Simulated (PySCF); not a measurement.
Gas-phase reaction: 4 SH ⇌ 2 H₂S + S₂

Energies from PySCF (xtb for GFN2), thermal terms from the rigid-rotor harmonic-oscillator model, ideal gas at 1 bar. The comparison is the NASA 1993 polynomial table, which mixes measured and estimated data. † marks an energy on the PBE0/def2-TZVP geometry and frequencies; other levels use their own. CCSD(T) freezes the core. 6-31G* has spherical d functions here. Open shells (unrestricted): SH (multiplicity 2, electronic degeneracy 4), S₂ (multiplicity 3); the rest are closed-shell singlets. GFN2 has no spin-polarisation term. Spin-orbit splitting is ignored; it lowers the true energy and changes the entropy of SH. CCSD(T) isn't extrapolated to the basis-set limit; its ΔH°(298 K) is -417.4 kJ in def2-SVP and -459.7 kJ in def2-TZVPP. The harmonic model lacks anharmonicity and excited electronic states, which grow with temperature; levels with a mode under 35 cm⁻¹ are left out. The table's entry may be an old estimate for SH, S₂ (not checked at source).

log10 K (1 bar standard state):

```
T (K)  table  CCSD(T)/def2-TZVPP†  GFN2-xTB  HF/6-31G*
-----  -----  -------------------  --------  ---------
500     41.5                 40.0      39.3       15.8
600     33.2                 31.9      31.4       11.7
1200    12.4                 11.8      11.5        1.6
1800     5.5                  5.0       4.9       -1.8
2500     1.6                  1.3       1.2       -3.7
```
Ten kJ in ΔG° is worth 1.04 decades in K at 500 K and 0.21 at 2500 K.
